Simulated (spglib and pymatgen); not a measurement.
**CeMnNi4: one structure**

An unreduced description of a crystal follows.

```yaml
crystal:
  lattice:
    - [3.46706, 3.46706, 0.00000]
    - [3.46706, 6.93411, 3.46706]
    - [3.46706, 0.00000, 3.46706]
  atoms:
    - { symbol: Ce, position: [0.69455, 0.88024, 0.46599] }
    - { symbol: Mn, position: [0.69455, 0.13024, 0.71599] }
    - { symbol: Ni, position: [0.69455, 0.50404, 0.08979] }
    - { symbol: Ni, position: [0.18975, 0.00884, 0.08979] }
    - { symbol: Ni, position: [0.19935, 0.50404, 0.08979] }
    - { symbol: Ni, position: [0.69455, 0.50404, 0.59459] }
```

Task: Determine the space group and list the independent atoms.

Result: Cubic, point group -43m, Pearson symbol cF24; the primitive cell holds 6 atoms. Sites, in one of the equivalent choices of origin:

Space group F-43m (No. 216); a = b = c = 6.9341 Å, α = β = γ = 90.00°

```csv
atom,site,symmetry,x,y,z
Ce,4a,-43m,0.0000,0.0000,0.0000
Mn,4d,-43m,0.7500,0.7500,0.7500
Ni,16e,.3m,0.3762,0.3762,0.3762
```

Structure: Materials Project mp-5951, relaxed with DFT. Analysis: spglib and pymatgen, 0.01 Å.
